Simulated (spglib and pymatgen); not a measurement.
## K₃VSO₃ in P2₁/m

Space group P2₁/m (No. 11); a = 6.7066 Å, b = 5.9938 Å, c = 8.8638 Å, α = 90.00°, β = 102.64°, γ = 90.00°

```json
[
 {"atom": "K", "site": "2e", "symmetry": "m", "x": "0.3128", "y": "0.2500", "z": "0.4680"},
 {"atom": "K", "site": "2e", "symmetry": "m", "x": "0.2467", "y": "0.2500", "z": "0.9968"},
 {"atom": "K", "site": "2e", "symmetry": "m", "x": "0.7809", "y": "0.2500", "z": "0.2783"},
 {"atom": "V", "site": "2e", "symmetry": "m", "x": "0.3040", "y": "0.7500", "z": "0.2091"},
 {"atom": "S", "site": "2e", "symmetry": "m", "x": "0.0580", "y": "0.7500", "z": "0.3476"},
 {"atom": "O", "site": "2e", "symmetry": "m", "x": "0.1926", "y": "0.7500", "z": "0.0145"},
 {"atom": "O", "site": "4f", "symmetry": "1", "x": "0.4541", "y": "0.5161", "z": "0.2577"}
]
```

Problem. List all atoms of the conventional cell.

Solution. 16 atoms, in fractional coordinates:

| atom | x | y | z |
|---|---|---|---|
| K | 0.3128 | 0.2500 | 0.4680 |
| K | 0.6872 | 0.7500 | 0.5320 |
| K | 0.2467 | 0.2500 | 0.9968 |
| K | 0.7533 | 0.7500 | 0.0032 |
| K | 0.2191 | 0.7500 | 0.7217 |
| K | 0.7809 | 0.2500 | 0.2783 |
| V | 0.3040 | 0.7500 | 0.2091 |
| V | 0.6960 | 0.2500 | 0.7909 |
| S | 0.0580 | 0.7500 | 0.3476 |
| S | 0.9420 | 0.2500 | 0.6524 |
| O | 0.1926 | 0.7500 | 0.0145 |
| O | 0.8074 | 0.2500 | 0.9855 |
| O | 0.4541 | 0.5161 | 0.2577 |
| O | 0.4541 | 0.9839 | 0.2577 |
| O | 0.5459 | 0.0161 | 0.7423 |
| O | 0.5459 | 0.4839 | 0.7423 |

Structure: Materials Project mp-561048, relaxed with DFT. By spglib and pymatgen, symprec 0.01 Å.
